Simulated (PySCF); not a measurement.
Gas-phase reaction: 3 BH2F + 2 NF3 ⇌ 2 BF3.NH3 + BF3

Method: PySCF energies (xtb for GFN2) plus ideal-gas RRHO corrections (1 bar). † marks an energy on the PBE0/def2-TZVP geometry and frequencies; other levels use their own. CCSD(T) freezes the core. All species are closed-shell singlets. Adducts (BF3.NH3) have no counterpoise correction, and HF, PBE, BLYP, B3LYP and PBE0 lack dispersion. BH2F, BF3.NH3: computed as isolated molecules; such fragments, hydroxides, amides, oligomers or adducts are transient or little studied in the gas. CCSD(T) isn't extrapolated to the basis-set limit; its ΔH°(298 K) is -2503.1 kJ in def2-SVP and -2460.3 kJ in def2-TZVPP. The harmonic model lacks anharmonicity and excited electronic states, which grow with temperature; levels with a mode under 35 cm⁻¹ are left out. Internal rotation in BF3.NH3 is treated as a harmonic vibration of one conformer, which makes the entropy rough.

ΔH° and ΔS° at 298 K: BLYP/def2-TZVP† -2234 kJ, -331 J/K; CCSD(T)/def2-TZVPP† -2460 kJ, -331 J/K; GFN2-xTB -1710 kJ, -312 J/K; HF/def2-TZVP† -2522 kJ, -331 J/K.

Q: With the heat capacities included, give log10 K (1 bar) at 500, 600, 800, 1200, 1600 K from BLYP/def2-TZVP†, CCSD(T)/def2-TZVPP†, GFN2-xTB, HF/def2-TZVP†.

A: 
```json
[
 {"T (K)": "500", "BLYP/def2-TZVP†": "216.2", "CCSD(T)/def2-TZVPP†": "239.8", "GFN2-xTB": "162.4", "HF/def2-TZVP†": "246.3"},
 {"T (K)": "600", "BLYP/def2-TZVP†": "177.3", "CCSD(T)/def2-TZVPP†": "197.0", "GFN2-xTB": "132.7", "HF/def2-TZVP†": "202.4"},
 {"T (K)": "800", "BLYP/def2-TZVP†": "128.8", "CCSD(T)/def2-TZVPP†": "143.6", "GFN2-xTB": "95.6", "HF/def2-TZVP†": "147.6"},
 {"T (K)": "1200", "BLYP/def2-TZVP†": "80.4", "CCSD(T)/def2-TZVPP†": "90.2", "GFN2-xTB": "58.6", "HF/def2-TZVP†": "92.9"},
 {"T (K)": "1600", "BLYP/def2-TZVP†": "56.2", "CCSD(T)/def2-TZVPP†": "63.6", "GFN2-xTB": "40.2", "HF/def2-TZVP†": "65.6"}
]
```
